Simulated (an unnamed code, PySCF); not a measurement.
Pulling on the C2–F1 bond in CHF3 (SMILES FC(F)F) (multiplicity 1 held, fragments rigid). Energies count from the point at 1.340 Å.
Geometry at that point (charge 0, multiplicity 1):
```xyz
5

F      1.1139    -0.5853    -0.1025
C      0.0064     0.0274     0.3383
F     -1.0586    -0.6859    -0.0532
F     -0.0626     1.2401    -0.2281
H      0.0270     0.1155     1.4248
```

Restricted levels (R-, RO-) in cc, def2 and unpolarised 6-31G sets keep to the state of the molecule at rest. U- levels take the lowest unrestricted solution at each point, which mixes spins at long bonds. Left out are points that failed, MP2 points that dive below the minimum, coupled-cluster points behind a jump of the amplitudes or a sharp parting from full CI or MRCI, small-basis points behind a change of solution, and semi-empirical points at long bonds. Levels need not reach the same state.

Correlated levels freeze the cores. Rows in 3-21G, 6-31G* carry no dispersion term and start afresh at each structure (6-31G* with six Cartesian d functions).

The values were computed with the unnamed code with Gaussian orbitals; PySCF for 3-21G rows, 6-31G* rows.

Energies in kJ/mol.

```json
[
 {"R (Å)": "1.072", "R-HF/3-21G": "319", "R-HF/6-31G*": "238", "R-B3LYP/6-31G*": "267", "R-B3LYP/cc-pVTZ": "250", "R-MP2/cc-pVTZ": "248", "U-CCSD(T)/cc-pVTZ": "249"},
 {"R (Å)": "1.206", "R-HF/3-21G": "61", "R-HF/6-31G*": "32", "R-B3LYP/6-31G*": "49", "R-B3LYP/cc-pVTZ": "45", "R-MP2/cc-pVTZ": "42", "U-CCSD(T)/cc-pVTZ": "42"},
 {"R (Å)": "1.340", "R-HF/3-21G": "0", "R-HF/6-31G*": "0", "R-B3LYP/6-31G*": "0", "R-B3LYP/cc-pVTZ": "0", "R-MP2/cc-pVTZ": "0", "U-CCSD(T)/cc-pVTZ": "0"},
 {"R (Å)": "1.474", "R-HF/3-21G": "31", "R-HF/6-31G*": "46", "R-B3LYP/6-31G*": "26", "R-B3LYP/cc-pVTZ": "26", "R-MP2/cc-pVTZ": "31", "U-CCSD(T)/cc-pVTZ": "31"},
 {"R (Å)": "1.608", "R-HF/3-21G": "102", "R-HF/6-31G*": "125", "R-B3LYP/6-31G*": "83", "R-B3LYP/cc-pVTZ": "80", "R-MP2/cc-pVTZ": "92", "U-CCSD(T)/cc-pVTZ": "92"},
 {"R (Å)": "1.809", "R-HF/3-21G": "233", "R-HF/6-31G*": "260", "R-B3LYP/6-31G*": "185", "R-B3LYP/cc-pVTZ": "178", "R-MP2/cc-pVTZ": "198", "U-CCSD(T)/cc-pVTZ": "198"},
 {"R (Å)": "2.010", "R-HF/3-21G": "366", "R-HF/6-31G*": "389", "R-B3LYP/6-31G*": "284", "R-B3LYP/cc-pVTZ": "272", "R-MP2/cc-pVTZ": "301", "U-CCSD(T)/cc-pVTZ": "307"},
 {"R (Å)": "2.345", "R-HF/3-21G": "566", "R-HF/6-31G*": "570", "R-B3LYP/6-31G*": "420", "R-B3LYP/cc-pVTZ": "402", "R-MP2/cc-pVTZ": "444", "U-CCSD(T)/cc-pVTZ": "448"},
 {"R (Å)": "2.680", "R-HF/3-21G": "729", "R-HF/6-31G*": "711", "R-B3LYP/6-31G*": "521", "R-B3LYP/cc-pVTZ": "496", "R-MP2/cc-pVTZ": "550", "U-CCSD(T)/cc-pVTZ": "514"},
 {"R (Å)": "3.083", "R-HF/3-21G": "874", "R-HF/6-31G*": "840", "R-B3LYP/6-31G*": "604", "R-B3LYP/cc-pVTZ": "571", "R-MP2/cc-pVTZ": "634", "U-CCSD(T)/cc-pVTZ": "533"},
 {"R (Å)": "3.619", "R-HF/3-21G": "991", "R-HF/6-31G*": "954", "R-B3LYP/6-31G*": "669", "R-B3LYP/cc-pVTZ": "632", "R-MP2/cc-pVTZ": "683", "U-CCSD(T)/cc-pVTZ": "538"},
 {"R (Å)": "4.289", "R-HF/3-21G": "left out", "R-HF/6-31G*": "1031", "R-B3LYP/6-31G*": "left out", "R-B3LYP/cc-pVTZ": "670", "R-MP2/cc-pVTZ": "666", "U-CCSD(T)/cc-pVTZ": "539"}
]
```

Doubts at one or more of the structures used: a restricted determinant that unrestricted orbitals would lower (R-HF/3-21G, R-HF/6-31G*, R-B3LYP/6-31G*, R-B3LYP/cc-pVTZ, R-MP2/cc-pVTZ); a spin-contaminated determinant (U-CCSD(T)/cc-pVTZ); T1 above 0.05 (U-CCSD(T)/cc-pVTZ).
